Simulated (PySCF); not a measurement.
Gas-phase reaction: 2 BCl + 2 B2O3 → 3 B2O2 + 2 Cl

Energies from PySCF, thermal terms from the rigid-rotor harmonic-oscillator model, ideal gas at 1 bar. The comparison is the NASA 1993 polynomial table, which mixes measured and estimated data. After a fit of one offset per element over all species, the range-separated, M06-2X, PBE0/def2-QZVP and CCSD(T)/def2-TZVPP enthalpies, where run, lie to one side of the table for BCl (+35 kJ/mol): a fault of the table's entry, another state or a shared error of the levels is possible; this was not checked at source. † marks an energy on the PBE0/def2-TZVP geometry and frequencies. MP2 and CCSD(T) freeze the core. Open shells (unrestricted): Cl (multiplicity 2, electronic degeneracy 6); the rest are closed-shell singlets. Spin-orbit splitting is ignored; it lowers the true energy and changes the entropy of Cl. For this reaction the table lies outside the span of B3LYP, CCSD(T), M06-2X, MP2, PBE0, r2SCAN, ωB97M-V, ωB97X-V in their largest bases here; which side is off was not settled. MP2 isn't extrapolated to the basis-set limit; its ΔH°(298 K) is 77.9 kJ in def2-SVP and 139.3 kJ in def2-TZVPP. CCSD(T) isn't extrapolated to the basis-set limit; its ΔH°(298 K) is 118.0 kJ in def2-SVP and 166.7 kJ in def2-TZVPP. The harmonic model lacks anharmonicity and excited electronic states, which grow with temperature; levels with a mode under 35 cm⁻¹ are left out. Soft modes under 120 cm⁻¹ make the harmonic entropy rough for B2O3. The table's entry may be an old estimate for BCl, B2O3, B2O2 (not checked at source). Warning, large T1 diagnostic: B2O2 (CCSD(T)/def2-SVP†).

```tsv
level	ΔH°(298 K), kJ	minus table	ΔG°(1800 K), kJ
table	263.6	-	121.6
CCSD(T)/def2-SVP†	118.0	-145.6	-56.8
M06-2X/def2-TZVP†	238.6	-25.0	63.8
MP2/def2-TZVPP†	139.3	-124.3	-35.5
PBE/def2-TZVP†	155.4	-108.2	-19.4
PBE0/def2-SVP†	165.3	-98.3	-9.5
r2SCAN/def2-TZVP†	169.4	-94.2	-5.4
ωB97X-V/def2-TZVP†	174.6	-89.0	-0.2
```
